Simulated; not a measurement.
# LiSnBr3 (model cell, started as cubic perovskite with Sn in the octahedra): a soft mode frozen in

Which phase does LiSnBr3 (model cell, started as cubic perovskite with Sn in the octahedra) fall into along its unstable mode, and how much energy does it gain?

Method: DFT PBEsol, scalar-relativistic, plane waves, PAW; PAW set soft_1.

The structure was built from a prototype and need not be the compound's stable phase.

In doubt: the program warns that the response may not be converged on this k-mesh (step 2), which bears on dielectric and field responses.

### 1. Starting point

The structure is cubic, space group Pm-3m (No. 221). Conventional cell: a = 5.712 Å, b = 5.712 Å, c = 5.712 Å, α = 90.00°, β = 90.00°, γ = 90.00°. Li has 12 Br at 4.04 Å nearest. Nearest to Sn lie 6 Br at 2.86 Å. Nearest to Br lie 2 Sn at 2.86 Å. Farther neighbours and most contacts between anions are not listed.

### 2. Phonons on a q mesh

The cell comes from relaxations at this level that are not shown. Stability and thermal properties need the whole zone. Linear response on a 2×2×2 q mesh gives force constants as far as a supercell of that size would.

Contents of input.yaml:

```yaml
crystal:
  lattice:
    - [5.7117303292, 0.0, 0.0]
    - [0.0, 5.7117303292, 0.0]
    - [0.0, 0.0, 5.7117303292]
  atoms:
    - { symbol: Li, position: [0.0, 0.0, 0.0] }
    - { symbol: Sn, position: [0.5, 0.5, 0.5] }
    - { symbol: Br, position: [0.5, 0.5, 0.0] }
    - { symbol: Br, position: [0.5, 0.0, 0.5] }
    - { symbol: Br, position: [0.0, 0.5, 0.5] }
kpoints:
  mp_grid: { grid: [6, 6, 6] }
hamiltonian:
  xc: pbesol
  pseudopotentials: { kind: paw, paw: { folder: soft_1 }, xc_functional: pbe }
scf:
  occupations: { method: gaussian, width: 0.01 }
output:
  eigenvalues: true
phonons:
  method: dfpt
  qmesh: [2, 2, 2]
  temperatures: { t_max: 1000, t_step: 50 }
  qpath:
    path:
      - [[0.0, 0.0, 0.0], [0.0, 0.5, 0.0], [0.5, 0.5, 0.0], [0.0, 0.0, 0.0], [0.5, 0.5, 0.5], [0.0, 0.5, 0.0]]
      - [[0.5, 0.5, 0.5], [0.5, 0.5, 0.0]]
    npoints: 10
```

The run is started by

```bash
> dft run input.yaml --threads 4 --pin off --max-ram 16384MiB --backend cpu --events-out ev --progress --plain --runs-dir out
```

Numbers of over 12 decimals in the logs are rounded to 6 here.

The log of the run:

```text
Engine: dft, aarch64-unknown-linux-gnu
Pseudopotentials: kind: paw
Pseudopotential: Li, paw, valence charge 3, recommended cutoff 420 eV (normal), soft_1/Li.paw
Pseudopotential: Sn, paw, valence charge 14, recommended cutoff 420 eV (normal), soft_1/Sn.paw
Pseudopotential: Br, paw, valence charge 7, recommended cutoff 420 eV (normal), soft_1/Br.paw
Functional definition: PBEsol
  exchange = pbesol_x
  correlation = pbesol_c
Crystal: 5 atoms, lattice volume = 186.339 Å³
Basis set: ecut = 420 eV, 3743 PW (Γ), exchange–correlation on 80×80×80 points (8 copies of the dense FFT grid, shifted against one another)
Bands: 24, of which v1, the nominal top of the filled ones, is band 19 counted from 1 (18 counted from 0)
Symmetry: 48 space group operations
k-points: 20 of 216
Non-local potential: Li, projectors of the file, l = 0: 3, l = 1: 2, l = 2: 1
Non-local potential: Sn, projectors of the file, l = 0: 2, l = 1: 2, l = 2: 2, l = 3: 1
Non-local potential: Br, projectors of the file, l = 0: 2, l = 1: 2, l = 2: 2
PAW form: soft (Blöchl's): semilocal exchange-correlation on the pseudo side does not see the compensation charge
PAW frozen core: Sn, regenerated for the run's functional, and the local potential with it (the file was generated under x = pbe(κ = 0.804, μ = 0.219515), c = pbe(β = 0.066725))
PAW frozen core: Br, regenerated for the run's functional, and the local potential with it (the file was generated under x = pbe(κ = 0.804, μ = 0.219515), c = pbe(β = 0.066725))
PAW one-centre angular grid: Li, 110 points (default); XC on 64 Gauss nodes
PAW one-centre angular grid: Sn, 590 points (default); XC on 64 Gauss nodes
PAW one-centre angular grid: Br, 110 points (default); XC on 64 Gauss nodes
Initial density: superposition of atomic densities (chi_scale 0.1, normalization cell), built separately for each of the 2 bonded fragments (scf.initial_density.interfragment_charge_transfer: auto; true builds it for the cell as a whole; a typed value also counts as a typed key of the start: scf.initial_density.chi_scale says what that changes, if anything)
Initial wavefunctions: pseudopotential atomic-orbital guess
Functional: x = pbesol(κ = 0.804, μ = 0.123457), c = pbesol(β = 0.046)
SCF iter   1: F=—  HF=-14366.970054 eV  |F-HF|=—  |Δ(HF+E_count)|=         —  Δρ=2.00e-2  dr2=2.01e0  ethr=3.10e-3  ⟨swp⟩=7.6  Hψ=2666  notcnv=0
preconditioner: auto → LDOS  [insulator: Δε(μ)=0.709 eV  Ē_g=6.717 eV  σ=0.010 eV  W_gap=0.67  n_scr=26 (ndim 8)  ℏωp=12.2 eV  f_vac=0.016  D(μ)=1.43/eV (n_scr^D=6)  ε∞_Penn≈4.3  β→1.0]
SCF iter   2: F=—  HF=-14366.158034 eV  |F-HF|=—  |Δ(HF+E_count)|=   8.12e-1  Δρ=1.14e-2  dr2=1.81e-1  ethr=3.10e-3  ⟨swp⟩=3.1  Hψ=1158  notcnv=0  defer=19
preconditioner: auto → Resta (q_TF=auto, 2.093 Å⁻¹)  ε∞=4.5  [insulator: Δε(μ)=0.134 eV  Ē_g=6.520 eV  σ=0.010 eV  W_gap=1.00  n_scr=26 (ndim 8)  ℏωp=12.2 eV  f_vac=0.221  D(μ)=0.00/eV (n_scr^D=0)  ε∞_Penn≈4.5  β→0.5]
SCF iter   3: F=—  HF=-14366.082191 eV  |F-HF|=—  |Δ(HF+E_count)|=   7.58e-2  Δρ=2.36e-3  dr2=1.41e-2  ethr=4.77e-4  ⟨swp⟩=3.2  Hψ=1131  notcnv=0  defer=19
SCF iter   4: F=—  HF=-14366.087113 eV  |F-HF|=—  |Δ(HF+E_count)|=   4.92e-3  Δρ=8.05e-4  dr2=1.36e-3  ethr=3.72e-5  ⟨swp⟩=2.4  Hψ=732  notcnv=0  defer=19
SCF iter   5: F=—  HF=-14366.088664 eV  |F-HF|=—  |Δ(HF+E_count)|=   1.55e-3  Δρ=1.57e-4  dr2=1.08e-4  ethr=3.57e-6  ⟨swp⟩=2.1  Hψ=757  notcnv=0  defer=19
SCF iter   6: F=—  HF=-14366.088704 eV  |F-HF|=—  |Δ(HF+E_count)|=   3.94e-5  Δρ=5.11e-5  dr2=1.09e-5  ethr=2.85e-7  ⟨swp⟩=3.0  Hψ=894  notcnv=0  defer=19
SCF iter   7: F=—  HF=-14366.088720 eV  |F-HF|=—  |Δ(HF+E_count)|=   1.61e-5  Δρ=1.46e-5  dr2=1.01e-6  ethr=2.88e-8  ⟨swp⟩=2.0  Hψ=677  notcnv=0  defer=19
SCF iter   8: F=—  HF=-14366.088721 eV  |F-HF|=—  |Δ(HF+E_count)|=   1.14e-6  Δρ=3.41e-6  dr2=4.18e-8  ethr=2.65e-9  ⟨swp⟩=2.5  Hψ=769  notcnv=0  defer=19
SCF iter   9: F=—  HF=-14366.088721 eV  |F-HF|=—  |Δ(HF+E_count)|=   1.36e-7  Δρ=4.46e-7  dr2=6.62e-10  ethr=1.10e-10  ⟨swp⟩=2.0  Hψ=716  notcnv=0  defer=19
SCF iter  10: F=-14366.088721 eV  HF=-14366.088721 eV  |F-HF|=5.82e-11  |Δ(HF+E_count)|=   1.40e-9  Δρ=6.13e-8  dr2=7.78e-12  ethr=1.00e-12  ⟨swp⟩=12.4  Hψ=3390  notcnv=0
SCF 1 converged in 10 iterations: F = -14366.088721 eV  dr2 = 7.78e-12
  greatest PAW one-centre occupation: 0.999 electrons in one spin orbital (limit 2), on the Li atom at site 0 (counted from 0), in its partial waves of l = 0
Initial density: read from a saved state, or passed on in memory by an earlier SCF of this step, an earlier step, the calling program or the single point that the run made first
[...]
eigensolver tolerance schedule: the retry pair's looser diagonalisation over-reported the residual by 149098.64 of it (diagonalisation noise at an unbounded share of the residual, at the tolerance the schedule requests for it); recorded, not acted on — ethr = c·dr2/N_el stays at c = 1.0e-1
preconditioner: auto → Resta (q_TF=auto, 2.093 Å⁻¹)  ε∞=4.4  [insulator: Δε(μ)=0.105 eV  Ē_g=6.592 eV  σ=0.010 eV  W_gap=1.00  n_scr=26 (ndim 8)  ℏωp=12.2 eV  f_vac=0.203  D(μ)=0.00/eV (n_scr^D=0)  ε∞_Penn≈4.4]
[...]
SCF 2 converged in 4 iterations: F = -14366.088721 eV  dr2 = 6.28e-12
k-points: 40 of 216 (irreducible under 8 space group operations, time reversal used)
[...]
eigensolver tolerance schedule: the retry pair's looser diagonalisation over-reported the residual by 127073.44 of it (diagonalisation noise at an unbounded share of the residual, at the tolerance the schedule requests for it); recorded, not acted on — ethr = c·dr2/N_el stays at c = 1.0e-1
preconditioner: auto → Resta (q_TF=auto, 2.093 Å⁻¹)  ε∞=4.4  [insulator: Δε(μ)=0.105 eV  Ē_g=6.593 eV  n_scr=26 (ndim 8)  ℏωp=12.2 eV  f_vac=0.203  ε∞_Penn≈4.4]
SCF iter   2: F=—  HF=-14366.088721 eV  |F-HF|=—  |Δ(HF+E_count)|=   1.21e-6  Δρ=3.89e-7  dr2=2.36e-10  ethr=1.18e-12  ⟨swp⟩=4.7  Hψ=2942  notcnv=0  defer=114
SCF iter   3: F=-14366.088721 eV  HF=-14366.088721 eV  |F-HF|=5.64e-11  |Δ(HF+E_count)|=  5.46e-11  Δρ=2.59e-7  dr2=9.37e-11  ethr=1.00e-12  ⟨swp⟩=8.4  Hψ=4109  notcnv=0
SCF 3 converged in 3 iterations: F = -14366.088721 eV  dr2 = 9.37e-11
NSCF: frozen V_eff on 6 k-points
DFPT response loops at Γ: preconditioner auto → none (the input reference at scf.mixing.eps_inf says where Resta's filter doesn't serve); β = 0.50; Broyden in place of MSR1
k-points: 196 of 1728 (irreducible under 8 space group operations, time reversal used)
iter 1 solved again at ethr=5.47e-7 eV; its pass at ethr=3.10e-3 eV (dr2=2.08e-4 eV) is discarded
[...]
NSCF: frozen V_eff on 20 k-points
NSCF: frozen V_eff on 64 k-points
DFPT response loops at q = (0, 0, 0) (fractional): mixed as the last ones told, above
NSCF: frozen V_eff on 128 k-points
DFPT response loops at q = (0, 0, -0.5) (fractional): mixed as the last ones told, above
NSCF: frozen V_eff on 128 k-points
DFPT response loops at q = (0, -0.5, -0.5) (fractional): mixed as the last ones told, above
NSCF: frozen V_eff on 128 k-points
DFPT response loops at q = (-0.5, -0.5, -0.5) (fractional): mixed as the last ones told, above
SCF converged after 10 iterations
Free energy (F): -14366.088721 eV
Harris-Foulkes:  -14366.088721 eV  (|F-HF|=5.82e-11)
Internal energy: -14366.088721 eV  (E = F + TS)
E sigma→0 (E₀):  -14366.088721 eV
Fermi energy:    3.879328 eV
--- Per-component energies (eV) ---
  E_band       = -362.023202
  E_kinetic    = 575.120730
  E_local      = -2872.172427  (includes V_loc(G=0)·N_el)
  E_nonlocal   = 283.481466
  E_hartree    = 1210.947952
  E_xc         = -717.137007
  E_vxc        = -417.219449  (∫ρ·V_xc dr)
  E_paw        = -11123.543568  (= ΣΔE_a)
  E_vpaw       = -353.130063  (= ΣTr[D̂ρ^β])
  E_aug_tail   = 0.000542  (compensation charges beyond the density's cutoff)
  E_ewald      = -1723.348060
  E_core_change = 0.561652  (= ΣΔE_core)
  E_smearing   = -0.000000  (= −TS)
  E_closure    = 0.000000  (closes the sum)
  Σ components = -14366.088721   (vs F -14366.088721, Δ=0.00e0)
--- Band table (eV; the first three rows and the last of 20) ---
  k-point 0: bands = [... 15 lower, 0.2933, 0.3337, 0.3337, 0.3337, 3.9637, 7.9577, 7.9577, 7.9828, ... 1 higher]
  k-point 1: bands = [... 15 lower, 0.2611, 0.3235, 0.3235, 0.3859, 4.1886, 7.1768, 7.6061, 7.6061, ... 1 higher]
  k-point 2: bands = [... 15 lower, 0.1988, 0.3307, 0.3307, 0.9031, 4.7527, 5.9794, 6.3855, 7.3598, ... 1 higher]
  k-point 19: bands = [... 15 lower, 0.8534, 0.8534, 0.8534, 3.8272, 3.9324, 3.9324, 3.9324, 4.7199, ... 1 higher]
--- Phonons (Γ-DFPT): 4 representative perturbations + reference (Σ response iterations 12) ---
  ASR residual: 3.220e-5 → 0.000e0 eV/Å²; symmetrization residual: 1.798e-6 eV/Å²
  ASR residual per site (eV/Å²): 2.36e-5 1.18e-5 3.22e-5 3.22e-5 3.22e-5
  Γ frequencies (cm⁻¹): -163.18 -163.18 -163.18 -29.91 -29.91 -29.91 0.00 0.00 0.00 8.92 8.92 8.92 84.79 84.79 84.79
  Unit cell's response to a homogeneous field, on a k mesh of 12×12×12: 1 representative field direction (Σ response iterations 9)
  ε∞ (high-frequency dielectric tensor):
        9.575383    -0.000000     0.000000
       -0.000000     9.575383     0.000000
        0.000000     0.000000     9.575383
  ε⁰ (static dielectric tensor): not given — the deck does not say what the cell's rigid motions are, and on a molecule in a box or a wire the rigid rotations would enter the sum over the modes at Γ. For a crystal or a slab, whose only rigid motions are the translations, set phonons.rigid_motions: translations.
  Born effective charges Z* (e; rows j = field, columns β = displacement):
    site 0:
         1.39271    0.00000   -0.00000
        -0.00000    1.39271    0.00000
         0.00000    0.00000    1.39271
    site 1:
         5.14921    0.00000    0.00000
        -0.00000    5.14921    0.00000
        -0.00000    0.00000    5.14921
    site 2:
        -0.37612   -0.00000    0.00000
         0.00000   -0.37612    0.00000
        -0.00000    0.00000   -5.78968
    site 3:
        -0.37612    0.00000    0.00000
        -0.00000   -5.78968    0.00000
         0.00000    0.00000   -0.37612
    site 4:
        -5.78968   -0.00000   -0.00000
         0.00000   -0.37612    0.00000
         0.00000    0.00000   -0.37612
  Z* charge neutrality: 4.806e-6 e pre-enforcement
  k-mesh period / interband length: 68.5 Å / 9.40 Å = 7.29 at k = (-0.5000, -0.5000, -0.5000), direct gap 0.108 eV — UNDER 14: by this measure the k-mesh is too coarse for the response
  optical modes at Γ without the LO–TO term, one row a degenerate level:
      ω (cm⁻¹)  modes    IR ((D/Å)²/amu)
       -163.18      3            18.3587
        -29.91      3             0.0000
          8.92      3             4.7349
         84.79      3            40.9896
  optical modes at Γ + LO–TO along q̂ = [1.0000, 0.0000, 0.0000]:
      ω (cm⁻¹)  modes    IR ((D/Å)²/amu)
       -163.18      2            12.2391
       -148.90      1             2.1400
        -29.91      3             0.0000
          8.92      2             3.1566
         25.75      1             0.1408
         84.79      2            27.3264
        166.38      1            19.0802
  optical modes at Γ + LO–TO along q̂ = [0.0000, 1.0000, 0.0000]:
      ω (cm⁻¹)  modes    IR ((D/Å)²/amu)
       -163.18      2            12.2391
       -148.90      1             2.1400
        -29.91      3             0.0000
          8.92      2             3.1566
         25.75      1             0.1408
         84.79      2            27.3264
        166.38      1            19.0802
  optical modes at Γ + LO–TO along q̂ = [0.0000, 0.0000, 1.0000]:
      ω (cm⁻¹)  modes    IR ((D/Å)²/amu)
       -163.18      2            12.2391
       -148.90      1             2.1400
        -29.91      3             0.0000
          8.92      2             3.1566
         25.75      1             0.1408
         84.79      2            27.3264
        166.38      1            19.0802
--- Phonons (arbitrary-q DFPT): 4 irreducible q on the 2×2×2 mesh ---
  q = [0.0000, 0.0000, 0.0000] (star 1, of the zone-centre solve; hermiticity 2.17e-6, symmetrization 6.41e-12): -163.18 -163.18 -163.18 -29.91 -29.91 -29.91 -0.00 0.00 0.00 8.92 8.92 8.92 84.79 84.79 84.79
  q = [0.0000, 0.0000, -0.5000] (star 3, 9 solved perturbations in 504 linear systems a pass and spin channel, the states on 64 of 216 k-point pairs; hermiticity 3.02e-7, symmetrization 2.08e-8): -155.88 -155.88 -28.93 -28.93 -13.46 29.57 30.16 30.16 37.62 37.62 38.84 91.25 91.25 128.90 165.40
  q = [0.0000, -0.5000, -0.5000] (star 3, 9 solved perturbations in 504 linear systems a pass and spin channel, the states on 64 of 216 k-point pairs; hermiticity 4.45e-7, symmetrization 3.17e-9): -147.42 -142.37 -142.37 -49.26 -10.43 -10.43 36.27 43.24 43.24 54.41 93.96 137.48 137.48 148.44 162.93
  q = [-0.5000, -0.5000, -0.5000] (star 1, 4 solved perturbations in 184 linear systems a pass and spin channel, the states on 64 of 216 k-point pairs; hermiticity 1.47e-7, symmetrization 1.38e-8): -160.16 -160.16 -160.16 -49.33 -49.33 -49.33 70.22 70.22 70.22 128.58 128.58 128.58 148.16 148.16 165.90
  sum rule: each row above includes the acoustic sum rule's correction from the zone centre's row sums; it moved no ω² by more than (0.96 cm⁻¹)²
  mesh force constants: q→R imaginary residual 5.86e-18; ASR residual 3.220e-5 → 0.000e0 eV/Å²; symmetrization residual 4.441e-15 eV/Å²
  interpolated dispersion: 63 rows × 15 modes
  density of states and harmonic sums: on the 12×12×12 q-mesh, interpolated from the force constants of a 2×2×2 supercell (with the dipole–dipole term)
  largest difference from the sums on the solved wave vectors: F 5.91e-2 eV, S 6.90e-5 and C_V 1.23e-5 eV/K
  zero-point energy: 0.048960 eV/cell   skipped modes (ω ≤ 0): 495, of them read as no rigid motion or as one in doubt: 492 (5.887e0 modes/cell left out, lowest -163.18 cm⁻¹)   left out of the sums: 3.93e-1 of the cell's modes: C_V's classical limit lies that fraction below 3 k_B per atom; for a crystal, a wire or a layer, F and S can be off by more, and a phonons.interpolated_qmesh denser along its periods is the remedy for the sampling
```

Run time: 3.2 min. Hardware: 4 threads of Arm Neoverse V2, shared host; peak memory 3.2 GiB; 12 min of CPU time.

Numbers from this step:

```
gap on the k-mesh                                       : 0.1052 eV
volume per atom                                         : 37.27 Å³
sum-rule residual before enforcement                    : 3.22e-5 eV/Å²
lowest frequency on the path                            : -163.2 cm⁻¹
point group                                             : m-3m
highest frequency on the path or at a solved wavevector : 168.3 cm⁻¹
highest optical mode at the zone centre (no LO-TO term) : 84.79 cm⁻¹
lowest optical zone-centre mode                         : -163.2 cm⁻¹
lowest mode on the q mesh (acoustic modes at Γ apart)   : -163.2 cm⁻¹
```

Frequencies (cm⁻¹) solved at each irreducible wavevector; negative means imaginary. Frequencies by wavevector, by row:

```tsv
q in reciprocal lattice units	star	mode 1	mode 2	mode 3	mode 4	mode 13	mode 14	mode 15
0 0 0	1	-163.2	-163.2	-163.2	-29.9	84.8	84.8	84.8
0 0 -0.5	3	-155.9	-155.9	-28.9	-28.9	91.2	128.9	165.4
0 -0.5 -0.5	3	-147.4	-142.4	-142.4	-49.3	137.5	148.4	162.9
-0.5 -0.5 -0.5	1	-160.2	-160.2	-160.2	-49.3	148.2	148.2	165.9
```

Interpolated from a 2×2×2 q mesh, with the LO-TO term (at Γ the limit along the path; where Γ stands inside the path, tables give the limit on arrival). Phonon branches along the path, in cm⁻¹:

```tsv
point	branch 1	branch 2	branch 3	branch 4	branch 12	branch 13	branch 14	branch 15
Γ	-163	-163	-149	-30	26	85	85	166
halfway	-160	-160	-106	-27	88	88	88	168
X	-156	-156	-29	-29	91	91	129	165
halfway	-152	-149	-105	-41	101	127	133	164
M	-147	-142	-142	-49	138	138	148	163
halfway	-156	-139	-124	-37	90	98	115	165
Γ	-163	-163	-149	-30	26	85	85	166
halfway	-146	-146	-134	-39	97	117	117	161
R	-160	-160	-160	-49	129	148	148	166
halfway	-153	-150	-130	-43	120	131	132	163
X	-156	-156	-29	-29	91	91	129	165
jump to R	-160	-160	-160	-49	129	148	148	166
halfway	-154	-151	-151	-49	133	133	148	164
M	-147	-142	-142	-49	138	138	148	163
```

Symmetry leaves 4 wavevectors to solve. The lowest mode among them, the acoustic zeros apart, lies at Γ and is imaginary, 163.2i cm⁻¹, so the energy falls along it.

### 3. The mode frozen in, largest atomic shift 0 Å

The mode followed lies at Γ with frequency 163.2i cm⁻¹ and is 3-fold degenerate, the softest among the wavevectors solved. At small amplitude the distorted cell has space group no. 99 by a symmetry search on the positions. The undistorted cell that holds it gives the zero of energy on the same k mesh.

input.yaml, the sections that differ from step 2:

```yaml
output:
  forces: true
  stress: true
  eigenvalues: true
# crystal, kpoints, hamiltonian, scf: as in step 2
# phonons: removed
```

The log of the run:

```text
[...]
Crystal: 5 atoms, lattice volume = 186.339 Å³
Basis set: ecut = 420 eV, 3743 PW (Γ), exchange–correlation on 80×80×80 points (8 copies of the dense FFT grid, shifted against one another)
Bands: 24, of which v1, the nominal top of the filled ones, is band 19 counted from 1 (18 counted from 0)
Symmetry: 48 space group operations
[...]
k-points: 20 of 216
[...]
k-point 0: bands = [... 15 lower, 0.2934, 0.3338, 0.3338, 0.3338, 3.9638, 7.9582, 7.9582, 7.9828, ... 1 higher]
  k-point 1: bands = [... 15 lower, 0.2612, 0.3236, 0.3236, 0.3859, 4.1888, 7.1770, 7.6061, 7.6061, ... 1 higher]
  k-point 2: bands = [... 15 lower, 0.1989, 0.3307, 0.3307, 0.9032, 4.7528, 5.9794, 6.3857, 7.3598, ... 1 higher]
  k-point 19: bands = [... 15 lower, 0.8535, 0.8535, 0.8535, 3.8273, 3.9325, 3.9325, 3.9325, 4.7199, ... 1 higher]
[key lines of the parts left out:]
SCF converged after 8 iterations
Free energy (F): -14366.088721 eV
Fermi energy:    3.879348 eV
P = ⅓ Tr σ = 0.0013 GPa (0.013 kbar)
```

Wall time 1.5 s (4 threads); peak memory 0.47 GiB.

Numbers from this step:

```yaml
pressure: 0.001282 GPa
energy_from_the_undistorted_cell: 0 meV/atom
```

The run ends at a pressure of 0.00 GPa.

(Part 1 of 3 ends here.)

[Logs are printed without paths, hosts, clocks, repeated set-up lines and the standing remarks that a program may print on its own settings, such as how far it seeks lower states.]

[Hosts, paths, dates, database ids (printed as entryN), source tags and the programs' standing remarks are cut or masked in the printed files.]
